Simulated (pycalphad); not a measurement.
An equivalent pycalphad script:

```python
from pycalphad import Database, equilibrium, calculate, variables as v
import numpy as np
db = Database('COST507.tdb')
comps = ['AL', 'SN', 'VA']
phases = ['BCT_A5', 'FCC_A1', 'LIQUID']
eq = equilibrium(db, comps, phases, {v.X('SN'): 0.0156, v.T: np.arange(1100, 349, -40), v.P: 101325, v.N: 1}, output=['HM', 'SM'])
```

CALPHAD calculation (pycalphad, COST 507 light-alloy database (1999)), 1 atm. The data set is of 1999 and partly superseded. Amounts are mole fractions of atoms.

Results at three of the temperatures:

```
T = 940.00 K, P = 101325 Pa, N = 1 mol of atoms
G = -39145 J/mol, H = 29329 J/mol, S = 72.84 J/(mol K)  (SER reference)
chemical potentials (J/mol): Al -38432, Sn -84137
phase             fraction      x(Al)      x(Sn)
LIQUID              1.0000     0.9844     0.0156
```

```
T = 700.00 K, P = 101325 Pa, N = 1 mol of atoms
G = -25188 J/mol, H = 11029 J/mol, S = 51.74 J/(mol K)  (SER reference)
chemical potentials (J/mol): Al -24876, Sn -44862
phase             fraction      x(Al)      x(Sn)
FCC_A1              0.9825     0.9993   0.000687
LIQUID              0.0175     0.1469     0.8531
```

```
T = 460.00 K, P = 101325 Pa, N = 1 mol of atoms
G = -14127 J/mol, H = 4135 J/mol, S = 39.70 J/(mol K)  (SER reference)
chemical potentials (J/mol): Al -13961, Sn -24613
phase             fraction      x(Al)      x(Sn)
FCC_A1              0.9843     1.0000   1.29e-05
BCT_A5              0.0157     0.0058     0.9942
```

Changes of the phase set, refined by bisection:

```csv
T (K),phases above,phases below
923.9,liquid,fcc + liquid
502.4,fcc + liquid,bct (Sn) + fcc
```

FCC_A1 is fcc; BCT_A5 is bct (Sn).
